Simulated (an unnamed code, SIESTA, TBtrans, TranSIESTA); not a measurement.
# Self-consistent current against the zero-bias estimate: atomic chains with a guest or a stretched bond

Is it enough to integrate the zero-bias transmission over the bias window, or must the potential be solved again at each voltage?

**Method.** SIESTA 5.4.2 with TranSIESTA and TBtrans: numerical atomic orbitals, PseudoDojo norm-conserving files converted to PSML, energy shift 0.01 Ry unless named, half-infinite leads by self-energies, 300 K. The conductance is the thermal mean of T(E) in units of G0 = 2e²/h for one cell. The bias was raised in steps, each from the density of the step before; the estimate integrates the zero-bias T(E) between Fermi functions at ±V/2. Currents hold both spins. Functional and basis are listed by row.

Results:

```
row                                    junction        level  relaxed  T(E_F) / channels  G (G0)  bias (V)  current, self-consistent  current, fixed T(E)  ratio
  1           Rh chain with one Pt atom in line     LDA, DZP      yes               0.81    4.36      1.20                    228 μA               374 μA  0.609
  2           Sn chain with one Pt atom in line     PBE, DZP      yes               0.72    2.15      1.20                    111 μA               177 μA  0.628
  3  Al chain with an H atom on top of one atom     PBE, DZP      yes               0.65    1.30     0.500                   27.0 μA              49.0 μA  0.550
  4  Bi chain with an O atom on top of one atom     PBE, DZP       no               0.55    1.65      1.00                    121 μA               124 μA  0.975
  5            CN in line between two Sb chains     PBE, DZP      yes               0.53    1.60     0.700                   84.0 μA              84.3 μA  0.996
  6  Ge chain with an S atom on top of one atom     PBE, DZP      yes               0.40    1.20      1.20                    112 μA               115 μA  0.982
  7          K chain with CO on top of one atom     LDA, DZP      yes               0.36   0.351    −0.900                  −20.2 μA             −17.3 μA   1.17
  8              C3 chain between two Rh chains     PBE, DZP      yes               0.27    1.63      1.50                    146 μA               188 μA  0.776
  9            O2 in line between two Al chains     PBE, DZP       no               0.19   0.385     0.700                   12.6 μA              20.1 μA  0.628
 10           Zr chain with one Cl atom in line  PBEsol, SZP      yes              0.077   0.344    −0.900                  −23.9 μA             −22.5 μA   1.06
```

**Answer.** At the last voltage that each sweep reached, the one shown, the fixed zero-bias T(E) gives the self-consistent current within 10 % for 4 of the 10 junctions; the ratios run from 0.550 to 1.17. It misses most for row 3 (Al chain with an H atom on top of one atom), where the self-consistent current is 0.550 times the estimate. The ratio is under 0.95 in 5 rows and over 1.05 in 2. Plain Ohm's law, I = G V, can be checked by hand: row 1 gives 4.36 × 77.48 µS × 1.20 V = 405 μA against 228 μA; over all rows the current is 0.533 to 1.00 times that. Junctions that pass over half of their lead's channels miss by a median factor of 1.59, the others by 1.17; the groups are small and their spreads overlap.

Caveats: Levels and top voltages differ between rows. No row is spin-polarised, though low-coordinated Pt, Rh and Zr can carry moments. Lone O2, N, B, C or O guests can be open-shell. Sweeps over 0.15 electron out of balance at that voltage are left out. Ratios at lower voltages can lie on the other side of 1; relaxations ran at DZP. No spin-orbit coupling; semilocal levels. Transport is coherent: no heating, no vibrations, atoms held under bias. Of the 420 sessions of this class, the number left out whole is 136, for an early edition of the runs, faulty files, no convergence, a gapped lead or one at a band edge, G over 15 % from T(E_F), a Fermi level near vacuum, forces over 9 eV/Å or a relaxation far from its end, over 0.1 electron out of balance, couplings past the next layer or a poor join to the electrodes, a rerun that disagreed, or no guest. 63 sessions, partly the same, have records that are kept apart from joined tables.

Measured cost of this study's runs, whether or not they are used above, on shared hosts:

| program | run | level | formula | atoms | k-mesh | basis | transverse mesh | hardware | runs | wall time |
| --- | --- | --- | --- | --- | --- | --- | --- | --- | --- | --- |
| SIESTA | relaxation | LDA | PtRh12 | 13 | 1×1×4 | DZP | – | 2 MPI ranks of Arm Neoverse V2 | 1 | 75 s |
| SIESTA | SCF | LDA | Rh | 4 | 1×1×2 | DZP | 1×1 | 2 MPI ranks of Arm Neoverse V2 | 1 | 5.4 s |
| TranSIESTA | SCF | LDA | PtRh12 | 13 | 1×1×2 | DZP | 1×1 | 2 MPI ranks of Arm Neoverse V2 | 2 | 36 to 38 s each |
| TBtrans | transmission | LDA | PtRh12 | 13 | 1×1×2 | DZP | 1×1 | 2 MPI ranks of Arm Neoverse V2 | 5 | 4.4 to 4.5 s each |
| SIESTA | relaxation | PBE | Sn10Pt | 11 | 1×1×4 | DZP | – | 4 MPI ranks of Arm Neoverse V2 | 1 | 55 s |
| SIESTA | SCF | PBE | Sn | 3 | 1×1×2 | DZP | 1×1 | 4 MPI ranks of Arm Neoverse V2 | 1 | 3.8 s |
| TranSIESTA | SCF | PBE | Sn10Pt | 11 | 1×1×2 | DZP | 1×1 | 4 MPI ranks of Arm Neoverse V2 | 2 | 23 to 29 s each |
| TBtrans | transmission | PBE | Sn10Pt | 11 | 1×1×2 | DZP | 1×1 | 4 MPI ranks of Arm Neoverse V2 | 5 | 1.4 s each |
| SIESTA | relaxation | PBE | Al13H | 14 | 1×1×3 | DZP | – | 2 MPI ranks of Intel Xeon Platinum 8559C (Emerald Rapids) | 1 | 12 min |
| SIESTA | SCF | PBE | Al | 4 | 1×1×2 | DZP | 1×1 | 2 MPI ranks of Intel Xeon Platinum 8559C (Emerald Rapids) | 1 | 5.6 s |
| TranSIESTA | SCF | PBE | Al13H | 14 | 1×1×2 | DZP | 1×1 | 2 MPI ranks of Intel Xeon Platinum 8559C (Emerald Rapids) | 2 | 36 to 44 s each |
| TBtrans | transmission | PBE | Al13H | 14 | 1×1×2 | DZP | 1×1 | 2 MPI ranks of Intel Xeon Platinum 8559C (Emerald Rapids) | 3 | 1.8 to 1.9 s each |
| SIESTA | SCF | PBE | Bi; Sb | 3 | 1×1×2 | DZP | 1×1 | 4 MPI ranks of Arm Neoverse V1 | 2 | 3.5 to 4.9 s each |
| TranSIESTA | SCF | PBE | Bi11O; Sb10CN | 12 | 1×1×2 | DZP | 1×1 | 4 MPI ranks of Arm Neoverse V1 | 4 | 15 to 26 s each |
| TBtrans | transmission | PBE | Bi11O; Sb10CN | 12 | 1×1×2 | DZP | 1×1 | 4 MPI ranks of Arm Neoverse V1 | 11 | 1.5 to 1.7 s each |
| SIESTA | relaxation | PBE | Sb10CN | 12 | 1×1×4 | DZP | – | 4 MPI ranks of Arm Neoverse V1 | 1 | 3.1 min |
| SIESTA | relaxation | PBE | Ge13S | 14 | 1×1×3 | DZP | – | 2 MPI ranks of Arm Neoverse V1 | 1 | 7.4 min |
| SIESTA | SCF | PBE | Ge; Al | 4 | 1×1×2 | DZP | 1×1 | 2 MPI ranks of Arm Neoverse V1 | 2 | 5.9 to 7.4 s each |
| TranSIESTA | SCF | PBE | Ge13S; Al6O | 14 | 1×1×2 | DZP | 1×1 | 2 MPI ranks of Arm Neoverse V1 | 4 | 32 to 65 s each |
| TBtrans | transmission | PBE | Ge13S; Al6O | 14 | 1×1×2 | DZP | 1×1 | 2 MPI ranks of Arm Neoverse V1 | 10 | 2 to 4.5 s each |
| SIESTA | relaxation | LDA | K9CO | 11 | 1×1×3 | DZP | – | 4 MPI ranks of Arm Neoverse V2 | 1 | 3.5 min |
| SIESTA | SCF | LDA | K | 2 | 1×1×2 | DZP | 1×1 | 4 MPI ranks of Arm Neoverse V2 | 1 | 2.4 s |
| TranSIESTA | SCF | LDA | K9CO | 11 | 1×1×2 | DZP | 1×1 | 4 MPI ranks of Arm Neoverse V2 | 2 | 13 s each |
| TBtrans | transmission | LDA | K9CO | 11 | 1×1×2 | DZP | 1×1 | 4 MPI ranks of Arm Neoverse V2 | 4 | 0.66 to 0.7 s each |
| SIESTA | relaxation | PBE | Rh4C | 15 | 1×1×3 | DZP | – | 4 MPI ranks of AMD EPYC 9R14 (Zen 4) | 1 | 4.1 min |
| SIESTA | SCF | PBE | Rh | 4 | 1×1×2 | DZP | 1×1 | 4 MPI ranks of AMD EPYC 9R14 (Zen 4) | 1 | 4.7 s |
| TranSIESTA | SCF | PBE | Rh4C | 15 | 1×1×2 | DZP | 1×1 | 4 MPI ranks of AMD EPYC 9R14 (Zen 4) | 2 | 42 to 52 s each |
| TBtrans | transmission | PBE | Rh4C | 15 | 1×1×2 | DZP | 1×1 | 4 MPI ranks of AMD EPYC 9R14 (Zen 4) | 7 | 2.1 to 2.4 s each |
| SIESTA | relaxation | PBEsol | Zr10Cl | 11 | 1×1×4 | DZP | – | 2 MPI ranks of Arm Neoverse V1 | 1 | 4.5 min |
| SIESTA | SCF | PBEsol | Zr | 3 | 1×1×2 | SZP | 1×1 | 2 MPI ranks of Arm Neoverse V1 | 1 | 9.4 s |
| TranSIESTA | SCF | PBEsol | Zr10Cl | 11 | 1×1×2 | SZP | 1×1 | 2 MPI ranks of Arm Neoverse V1 | 2 | 35 to 58 s each |
| TBtrans | transmission | PBEsol | Zr10Cl | 11 | 1×1×2 | SZP | 1×1 | 2 MPI ranks of Arm Neoverse V1 | 4 | 1.4 s each |

Each time is that of one step. Some steps read the files of earlier runs, which need not all be listed here.

[Logs are printed without paths, hosts, clocks, repeated set-up lines and the standing remarks that a program may print on its own settings, such as how far it seeks lower states.]
